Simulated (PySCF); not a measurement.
Gas-phase reaction: 2 NH2 + 3 C3H6 (cyclic) → 2 (CH3)3N + C3H4 (propyne)

Energies from PySCF (xtb for GFN2), thermal terms from the rigid-rotor harmonic-oscillator model, ideal gas at 1 bar. † marks an energy on the PBE0/def2-TZVP geometry and frequencies; other levels use their own. MP2 and CCSD(T) freeze the core. Open shells (unrestricted): NH2 (multiplicity 2); the rest are closed-shell singlets. GFN2 has no spin-polarisation term. MP2 isn't extrapolated to the basis-set limit; its ΔH°(298 K) is -411.9 kJ in def2-SVP and -409.8 kJ in def2-TZVPP. CCSD(T) isn't extrapolated to the basis-set limit. The harmonic model lacks anharmonicity and excited electronic states, which grow with temperature; levels with a mode under 35 cm⁻¹ are left out. Internal rotation in (CH3)3N is treated as a harmonic vibration of one conformer, which makes the entropy rough.

```json
[
 {"level": "CCSD(T)/def2-SVP†", "ΔE electronic, kJ": "-426", "ΔH°(298 K), kJ": "-398", "ΔS°(298 K), J/K": "-277", "ΔG°(2500 K), kJ": "257"},
 {"level": "GFN2-xTB", "ΔE electronic, kJ": "-709", "ΔH°(298 K), kJ": "-684", "ΔS°(298 K), J/K": "-267", "ΔG°(2500 K), kJ": "-63"},
 {"level": "MP2/def2-SVP†", "ΔE electronic, kJ": "-440", "ΔH°(298 K), kJ": "-412", "ΔS°(298 K), J/K": "-277", "ΔG°(2500 K), kJ": "243"},
 {"level": "PBE0/def2-TZVP", "ΔE electronic, kJ": "-379", "ΔH°(298 K), kJ": "-351", "ΔS°(298 K), J/K": "-277", "ΔG°(2500 K), kJ": "304"},
 {"level": "ωB97X-V/def2-TZVP†", "ΔE electronic, kJ": "-406", "ΔH°(298 K), kJ": "-378", "ΔS°(298 K), J/K": "-277", "ΔG°(2500 K), kJ": "277"}
]
```
ΔH° is lowest at GFN2-xTB and highest at PBE0/def2-TZVP. No reference value is set beside these.
